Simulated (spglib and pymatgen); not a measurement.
```cif
data_Cu10Sn4Te14
_chemical_formula_sum 'Cu10 Sn4 Te14'
_space_group_name_H-M_alt 'C2'
_space_group_IT_number 5
_space_group_name_Hall 'C 2y'
_cell_length_a 13.58994
_cell_length_b 6.07466
_cell_length_c 9.59921
_cell_angle_alpha 90.000
_cell_angle_beta 98.065
_cell_angle_gamma 90.000
loop_
_atom_site_label
_atom_site_type_symbol
_atom_site_symmetry_multiplicity
_atom_site_Wyckoff_symbol
_atom_site_fract_x
_atom_site_fract_y
_atom_site_fract_z
_atom_site_occupancy
Cu1 Cu 2 b 0.50000 0.23401 0.50000 1
Cu2 Cu 4 c 0.35489 0.23821 0.07320 1
Cu3 Cu 4 c 0.21458 0.23333 0.64245 1
Sn1 Sn 4 c 0.07418 0.22304 0.22351 1
Te1 Te 2 a 0.00000 0.51743 0.00000 1
Te2 Te 4 c 0.35191 0.00296 0.55494 1
Te3 Te 4 c 0.41722 0.46591 0.29209 1
Te4 Te 4 c 0.22508 0.96383 0.13793 1
```

Task: Which lines does a powder of this crystal give with Ag Kα radiation (λ = 0.560885 Å)?

Result: Simulated powder pattern, Ag Kα, λ = 0.560885 Å (kinematic, ideal powder, no thermal factors, no anomalous dispersion; the 30 strongest lines at most, above 1 %, up to 2θ = 30°):

```json
[
 {"2θ (°)": "9.17", "d (Å)": "3.507", "I/Imax (%)": "100", "hkl": "(112)+(-3 1 1)"},
 {"2θ (°)": "9.89", "d (Å)": "3.254", "I/Imax (%)": "1.3", "hkl": "(311)"},
 {"2θ (°)": "10.59", "d (Å)": "3.040", "I/Imax (%)": "1.1", "hkl": "(401)"},
 {"2θ (°)": "10.60", "d (Å)": "3.037", "I/Imax (%)": "1.0", "hkl": "(020)"},
 {"2θ (°)": "10.60", "d (Å)": "3.035", "I/Imax (%)": "1.1", "hkl": "(-2 0 3)"},
 {"2θ (°)": "11.92", "d (Å)": "2.700", "I/Imax (%)": "1.5", "hkl": "(-2 2 1)"},
 {"2θ (°)": "12.75", "d (Å)": "2.526", "I/Imax (%)": "1.2", "hkl": "(-3 1 3)"},
 {"2θ (°)": "13.09", "d (Å)": "2.460", "I/Imax (%)": "1.0", "hkl": "(510)+(-5 1 1)"},
 {"2θ (°)": "15.01", "d (Å)": "2.148", "I/Imax (%)": "78", "hkl": "(421)+(-2 2 3)"},
 {"2θ (°)": "17.60", "d (Å)": "1.833", "I/Imax (%)": "17", "hkl": "(710)+(513)"},
 {"2θ (°)": "17.61", "d (Å)": "1.832", "I/Imax (%)": "16", "hkl": "(-3 3 1)+(132)"},
 {"2θ (°)": "17.62", "d (Å)": "1.831", "I/Imax (%)": "17", "hkl": "(-5 1 4)+(-1 1 5)"},
 {"2θ (°)": "21.27", "d (Å)": "1.520", "I/Imax (%)": "4.5", "hkl": "(802)"},
 {"2θ (°)": "21.28", "d (Å)": "1.519", "I/Imax (%)": "4.2", "hkl": "(040)"},
 {"2θ (°)": "21.30", "d (Å)": "1.518", "I/Imax (%)": "4.5", "hkl": "(-4 0 6)"},
 {"2θ (°)": "23.21", "d (Å)": "1.394", "I/Imax (%)": "6.5", "hkl": "(533)+(730)"},
 {"2θ (°)": "23.22", "d (Å)": "1.394", "I/Imax (%)": "6.7", "hkl": "(316)+(-9 1 3)"},
 {"2θ (°)": "23.23", "d (Å)": "1.393", "I/Imax (%)": "6.5", "hkl": "(-1 3 5)+(-5 3 4)"},
 {"2θ (°)": "26.13", "d (Å)": "1.241", "I/Imax (%)": "8.6", "hkl": "(625)+(-10 2 1)"},
 {"2θ (°)": "26.14", "d (Å)": "1.240", "I/Imax (%)": "8.2", "hkl": "(244)+(-6 4 2)"},
 {"2θ (°)": "26.15", "d (Å)": "1.240", "I/Imax (%)": "8.6", "hkl": "(027)+(-8 2 5)"},
 {"2θ (°)": "27.74", "d (Å)": "1.170", "I/Imax (%)": "3.5", "hkl": "(914)+(11 1 1)"},
 {"2θ (°)": "27.76", "d (Å)": "1.169", "I/Imax (%)": "6.8", "hkl": "(-9 3 3)+(336)"},
 {"2θ (°)": "27.78", "d (Å)": "1.168", "I/Imax (%)": "3.5", "hkl": "(-3 1 8)+(-7 1 7)"}
]
```

The structure is the DFT-relaxed one (GGA, GGA+U or r2SCAN) of Materials Project entry mp-1103821. By spglib and pymatgen, symprec 0.01 Å.
